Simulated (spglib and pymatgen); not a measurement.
Space group Pnma (No. 62); a = 8.3067 Å, b = 3.8932 Å, c = 14.2045 Å, α = β = γ = 90.00°

```
atom  site  symmetry       x       y       z
----  ----  --------  ------  ------  ------
Sr      4c       .m.  0.0786  0.7500  0.1764
Sn      4c       .m.  0.1722  0.2500  0.4418
S       4c       .m.  0.0272  0.2500  0.6043
S       4c       .m.  0.1527  0.2500  0.0044
S       4c       .m.  0.2981  0.2500  0.2855
```

Expand the sites to the full conventional cell.

20 atoms, in fractional coordinates:

| atom | x | y | z |
|---|---|---|---|
| Sr | 0.0786 | 0.7500 | 0.1764 |
| Sr | 0.4214 | 0.2500 | 0.6764 |
| Sr | 0.5786 | 0.7500 | 0.3236 |
| Sr | 0.9214 | 0.2500 | 0.8236 |
| Sn | 0.1722 | 0.2500 | 0.4418 |
| Sn | 0.3278 | 0.7500 | 0.9418 |
| Sn | 0.6722 | 0.2500 | 0.0582 |
| Sn | 0.8278 | 0.7500 | 0.5582 |
| S | 0.0272 | 0.2500 | 0.6043 |
| S | 0.4728 | 0.7500 | 0.1043 |
| S | 0.5272 | 0.2500 | 0.8957 |
| S | 0.9728 | 0.7500 | 0.3957 |
| S | 0.1527 | 0.2500 | 0.0044 |
| S | 0.3473 | 0.7500 | 0.5044 |
| S | 0.6527 | 0.2500 | 0.4956 |
| S | 0.8473 | 0.7500 | 0.9956 |
| S | 0.2019 | 0.7500 | 0.7855 |
| S | 0.2981 | 0.2500 | 0.2855 |
| S | 0.7019 | 0.7500 | 0.7145 |
| S | 0.7981 | 0.2500 | 0.2145 |

The structure is the DFT-relaxed one (GGA, GGA+U or r2SCAN) of Materials Project entry mp-1205419. By spglib and pymatgen, symprec 0.01 Å.
